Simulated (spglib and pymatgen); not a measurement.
H2: tetragonal, a = 4.3181 Å, b = 4.3181 Å, c = 3.7067 Å, α = 90.00°, β = 90.00°, γ = 90.00°.

Q: Give the spacings of the planes (210) and (3 -2 0) and the angle between them.

A: d(210) = 1.931 Å, d(3 -2 0) = 1.198 Å, angle between normals 60.3°; both lie in the zone [0 0 -1].

Q: Give the spacings of the planes (-2 1 2) and (110) and the angle between them.

A: d(-2 1 2) = 1.337 Å, d(110) = 3.053 Å, angle between normals 102.6°; both lie in the zone [-2 2 -3].

Q: Give the spacings of the planes (232) and (1 -2 1) and the angle between them.

A: d(232) = 1.006 Å, d(1 -2 1) = 1.713 Å, angle between normals 96.8°; both lie in the zone [1 0 -1].

The structure is the DFT-relaxed one (GGA, GGA+U or r2SCAN) of Materials Project entry mp-850274. By spglib and pymatgen, symprec 0.01 Å.
